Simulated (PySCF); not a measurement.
Be(H)(NMe2) (C₂H₇BeN), SMILES [BeH][N](C)C. Heavy atoms are numbered as in [BeH:1][N:3]([CH3:4])[CH3:5]. Hydrogens are named by the atom that carries them.

Coordinates come from a B3LYP-D3(BJ)/def2-SVP optimisation.

The numbers are results of HF/pcSseg-1 (PySCF), not measurements.

GIAO shieldings, no solvent; atoms alike by connectivity are averaged. δ = σ(ref) − σ: ¹H against TMS (σ = 31.99 ppm); ¹⁵N against NH3 (σ = 267.3 ppm); ¹³C against TMS (σ = 192.6 ppm), references at their B3LYP-D3(BJ)/def2-TZVP geometries, non-relativistic.

```tsv
atoms	nucleus	count	δ (ppm)
H on Be1	¹H	1	3.65
H on C4	¹H	6	[?]
N3	¹⁵N	1	[?]
C4 (CH3)	¹³C	2	38.0
```

Problem. What belongs in the gaps? (Estimate from the structure and the level; the computed values follow.)

Solution. 
- N3, δ (ppm): 45.6
- H on C4, δ (ppm): 2.75
